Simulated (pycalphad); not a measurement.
## Effect of Cu content in Y-Cu

Computed with pycalphad from the COST 507 light-alloy database (1999), at 1 atm. These are 1990s assessments: newer ones move some temperatures and phases. Phase fractions are per mole of atoms.

```
alloy             liquidus (K)  first solid  solidus (K)          phases at 725 K
----------------  ------------  -----------  -----------  -----------------------
Y-16.83Cu (at.%)          1603          hcp         1070       hcp 0.66, CUY 0.34
Y-50.48Cu (at.%)          1220          CUY         1113    CUY 0.97, CU2Y_R 0.03
Y-67.3Cu (at.%)           1169       CU2Y_H         1149  CU2Y_R 0.94, CU7Y2 0.06
```

Database names, with the compositions (at.%) that they take in these runs: CUY: Y 50 Cu 50; CU2Y_R: Cu 67 Y 33; CU2Y_H: Cu 67 Y 33; CU7Y2: Cu 78 Y 22.
